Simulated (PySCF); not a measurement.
Gas-phase reaction: 2 GaCl₂ + GaH ⇌ 3 GaCl + HCl

Method: PySCF energies plus ideal-gas RRHO corrections (1 bar). † marks an energy on the PBE0/def2-TZVP geometry and frequencies; other levels use their own. CCSD(T) freezes the core. 6-31G* has spherical d functions here. Open shells (unrestricted): GaCl₂ (multiplicity 2); the rest are closed-shell singlets. B3LYP is the form with VWN-RPA correlation. Ga: all electrons, no relativistic terms. GaCl₂, GaH: computed as isolated molecules; such fragments, hydroxides, amides, oligomers or adducts are transient or little studied in the gas. CCSD(T) isn't extrapolated to the basis-set limit.

| level | ΔH°(298 K), kJ |
|---|---|
| B3LYP/6-31G* | -217 |
| CCSD(T)/def2-SVP† | -176 |
| HF/6-31G* | (withheld) |
| HF/def2-TZVP† | -124 |
| PBE/def2-TZVP† | -198 |
| PBE0/def2-SVP† | (withheld) |
| LDA/def2-TZVP† | (withheld) |

Problem. What belongs in the gaps?

Solution. 
- HF/6-31G*, ΔH°(298 K), kJ: -128
- PBE0/def2-SVP†, ΔH°(298 K), kJ: -172
- LDA/def2-TZVP†, ΔH°(298 K), kJ: -184
